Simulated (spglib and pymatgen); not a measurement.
Input:

```yaml
crystal:
  lattice:
    - [2.95433, 0.00000, 0.00000]
    - [-1.47717, 2.55852, 0.00000]
    - [0.00000, 0.00000, 12.06805]
  atoms:
    - { symbol: Ni, position: [0.00000, 0.00000, 0.00000] }
    - { symbol: Ni, position: [0.00000, 0.00000, 0.50000] }
    - { symbol: Au, position: [0.66667, 0.33333, 0.75000] }
    - { symbol: Au, position: [0.33333, 0.66667, 0.25000] }
    - { symbol: O, position: [0.33333, 0.66667, 0.41847] }
    - { symbol: O, position: [0.66667, 0.33333, 0.58153] }
    - { symbol: O, position: [0.66667, 0.33333, 0.91847] }
    - { symbol: O, position: [0.33333, 0.66667, 0.08153] }
```

Problem. What is the symmetry of this crystal? Give space group, standard cell and sites.

Solution. Hexagonal, point group 6/mmm, Pearson symbol hP8; the primitive cell holds 8 atoms. Sites, in one of the equivalent choices of origin:

Space group P6₃/mmc (No. 194); a = 2.954 Å, b = 2.954 Å, c = 12.068 Å, α = 90.00°, β = 90.00°, γ = 120.00°

```tsv
atom	site	symmetry	x	y	z
Ni	2a	-3m.	0.0000	0.0000	0.0000
Au	2c	-6m2	0.3333	0.6667	0.2500
O	4f	3m.	0.3333	0.6667	0.0815
```

The structure is the DFT-relaxed one (GGA, GGA+U or r2SCAN) of Materials Project entry mp-997095. Worked out with spglib and pymatgen to 0.01 Å.
